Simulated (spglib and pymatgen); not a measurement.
Fe$_{3}$PO$_{7}$ in R3m

Space group R3m, hexagonal axes (No. 160); a = b = 8.1608 Å, c = 6.9647 Å, α = β = 90.00°, γ = 120.00°

```tsv
atom	site	symmetry	x	y	z
Fe	9b	.m	0.2034	0.4068	0.2536
P	3a	3m	0.0000	0.0000	0.9985
O	9b	.m	0.1041	0.2082	0.0620
O	9b	.m	0.0817	0.5409	0.1490
O	3a	3m	0.0000	0.0000	0.7696
```

Question: Describe the stacking of atomic layers parallel to (001) and the surface mesh of an ideal cut.

Answer: Surface mesh 8.161 Å × 8.161 Å, angle 120.0°, area 57.68 Å². The stacking repeats (up to a lateral shift) every 2.322 Å. Layers (atoms within 0.1 Å grouped), per mesh:

```json
[
 {"layer": "1", "height (Å)": "0.00", "atoms": "Fe3", "gap to next (Å)": "0.55"},
 {"layer": "2", "height (Å)": "0.55", "atoms": "P", "gap to next (Å)": "0.44"},
 {"layer": "3", "height (Å)": "0.99", "atoms": "O3", "gap to next (Å)": "0.29"},
 {"layer": "4", "height (Å)": "1.27", "atoms": "O", "gap to next (Å)": "0.32"},
 {"layer": "5", "height (Å)": "1.59", "atoms": "O3", "gap to next (Å)": "0.73"}
]
```

Coordinates from mp-18775 of the Materials Project (computed, not measured). Worked out with spglib and pymatgen to 0.01 Å.
